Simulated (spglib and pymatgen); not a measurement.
**La₂Si(IO₂)₂: a form to analyse**

La2Si(IO2)2: triclinic, a = 8.5825 Å, b = 8.5971 Å, c = 12.2848 Å, α = 107.62°, β = 99.34°, γ = 90.09°.

Q: Give the spacings of the planes (3 2 -2) and (132) and the angle between them.

A: d(3 2 -2) = 2.370 Å, d(132) = 2.089 Å, angle between normals 56.8°; both lie in the zone [10 -8 7].

Q: Give the spacings of the planes (3 -1 3) and (223) and the angle between them.

A: d(3 -1 3) = 2.153 Å, d(223) = 2.002 Å, angle between normals 46.1°; both lie in the zone [-9 -3 8].

Q: Give the spacings of the planes (011) and (0 -2 3) and the angle between them.

A: d(011) = 5.876 Å, d(0 -2 3) = 3.365 Å, angle between normals 94.6°; both lie in the zone [100].

The structure is the DFT-relaxed one (GGA, GGA+U or r2SCAN) of Materials Project entry mp-559088. Analysis: spglib and pymatgen, 0.01 Å.
